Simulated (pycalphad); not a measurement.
Computed with pycalphad from the COST 507 light-alloy database (1999), at 1 atm. These are 1990s assessments: newer ones move some temperatures and phases. Amounts are mole fractions of atoms. Diffusion is slow at the low end, where real alloys seldom reach equilibrium.

Give the equilibrium state of Ti-0.43Nb (at.%) at 550 K.

hcp, fraction 0.998, with 0.25 Nb at.%; bcc, fraction 0.002, with 98.3 Nb at.%.
